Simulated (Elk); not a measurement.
Band structure of CaEu3 (P1, 4 atoms in the cell).

```yaml
crystal:
  lattice:
    - [0.00000, 4.46499, 4.46499]
    - [4.46499, 0.00000, 4.46499]
    - [4.46499, 4.46499, 0.00000]
  atoms:
    - { symbol: Ca, position: [0.98018, 0.00538, 0.01323] }
    - { symbol: Eu, position: [0.25709, 0.24873, 0.24114], spin: 7.0 }
    - { symbol: Eu, position: [0.75348, 0.75386, 0.74505], spin: 7.0 }
    - { symbol: Eu, position: [0.50925, 0.49203, 0.50059], spin: 7.0 }
```
(The spins are starting values, not results.)

Level of theory: PBEsol, all-electron FP-LAPW, Elk's shipped species files, default APW+lo basis in Elk.

Settings: xctype = 22; spinpol = true; rgkmax = 7; stype = 0; swidth = 0.00367493 Ha; ngridk = 3 3 3; reducebf = 0.5; nempty = 12 per atom; bfcmt = [[0.0, 0.0, 0.0], [0.0, 0.0, -1.75], [0.0, 0.0, -1.75], [0.0, 0.0, -1.75]].

The starting cell comes from a database of computed structures (which also holds hypothetical and non-ambient phases and stackings), without a prior relaxation at this level. Its atoms were displaced at random from the sites of space group no. 225. Spin-orbit coupling is off. The magnetic order is the one reached from the typed start; others were not searched systematically. With U or open f shells several self-consistent states can exist. The f electrons are in the valence without U or exact exchange, which can misplace them near the Fermi level. Spin-orbit terms, which matter for f shells, are left out. Values depend on the basis (sphere radii, cutoffs, local orbitals), which need not be converged.

Levels in eV from the Fermi level, bands 39 to 46 of the first spin channel:
| point | 39 | 40 | 41 | 42 | 43 | 44 | 45 | 46 |
|---|---|---|---|---|---|---|---|---|
| Γ | -0.59 | -0.58 | -0.16 | -0.16 | -0.16 | 0.29 | 0.29 | 0.30 |
| X | -0.61 | -0.61 | -0.59 | 0.46 | 0.46 | 0.57 | 0.60 | 0.72 |
| W | -0.61 | -0.60 | -0.60 | 0.30 | 0.41 | 0.42 | 0.70 | 0.90 |
| K | -0.61 | -0.60 | -0.59 | 0.17 | 0.42 | 0.56 | 0.69 | 0.84 |
| L | -0.58 | -0.30 | -0.30 | 0.10 | 0.15 | 0.22 | 0.47 | 0.59 |
| U | -0.61 | -0.60 | -0.59 | 0.18 | 0.43 | 0.57 | 0.68 | 0.86 |

Bands cross the Fermi level along this path, so the cell is metallic at this level.

The net moment of the cell came out as 22.30 μB.
